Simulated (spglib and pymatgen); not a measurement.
```cif
data_Cs8Ga4Na4P8
_chemical_formula_sum 'Cs8 Na4 Ga4 P8'
_space_group_name_H-M_alt 'Ibam'
_space_group_IT_number 72
_space_group_name_Hall '-I 2 2c'
_cell_length_a 6.84837
_cell_length_b 16.28416
_cell_length_c 6.54069
_cell_angle_alpha 90.000
_cell_angle_beta 90.000
_cell_angle_gamma 90.000
loop_
_space_group_symop_operation_xyz
  'x, y, z'
  '-x, -y, -z'
  '-x, -y, z'
  'x, y, -z'
  'x, -y, -z+1/2'
  '-x, y, z+1/2'
  '-x, y, -z+1/2'
  'x, -y, z+1/2'
  'x+1/2, y+1/2, z+1/2'
  '-x+1/2, -y+1/2, -z+1/2'
  '-x+1/2, -y+1/2, z+1/2'
  'x+1/2, y+1/2, -z+1/2'
  'x+1/2, -y+1/2, -z'
  '-x+1/2, y+1/2, z'
  '-x+1/2, y+1/2, -z'
  'x+1/2, -y+1/2, z'
loop_
_atom_site_label
_atom_site_type_symbol
_atom_site_symmetry_multiplicity
_atom_site_Wyckoff_symbol
_atom_site_fract_x
_atom_site_fract_y
_atom_site_fract_z
_atom_site_occupancy
Cs1 Cs 8 j 0.26067 0.17194 0.00000 1
Na1 Na 4 b 0.00000 0.50000 0.25000 1
Ga1 Ga 4 a 0.00000 0.00000 0.25000 1
P1 P 8 j 0.30310 0.41965 0.00000 1
```

Question: Which lines does a powder of this crystal give with neutron radiation (λ = 1.5401 Å)?

Answer: Simulated powder pattern, neutron, λ = 1.5401 Å (kinematic, ideal powder, no thermal factors, coherent scattering alone; the 30 strongest lines at most, above 1 %, up to 2θ = 90°):

```csv
2θ (°),d (Å),I/Imax (%),hkl
10.85,8.142,52,(020)
14.01,6.313,23,(110)
28.24,3.156,24,(220)
28.90,3.086,100,(141)
29.40,3.035,18,(022)
34.18,2.620,36,(240)
35.16,2.550,38,(042)
38.00,2.365,76,(202)
39.64,2.271,14,(222)
47.69,1.905,25,(341)
48.64,1.870,26,(181)
48.92,1.860,11,(312)
49.18,1.850,38,(143)
51.17,1.783,18,(262)
52.22,1.750,27,(280)
52.92,1.728,30,(082)
53.46,1.712,13,(400)
56.19,1.635,23,(004)
62.18,1.491,18,(422)
63.17,1.470,16,(343)
63.96,1.454,17,(183)
64.25,1.448,13,(460)
65.61,1.421,18,(442)
67.43,1.387,23,(244)
69.15,1.357,15,(0 12 0)
77.87,1.225,20,(145)
78.56,1.216,22,(482)
80.27,1.195,30,(284)
81.27,1.182,15,(404)
81.72,1.177,44,(2 12 2)
```

Coordinates from mp-1213705 of the Materials Project (computed, not measured). By spglib and pymatgen, symprec 0.01 Å.
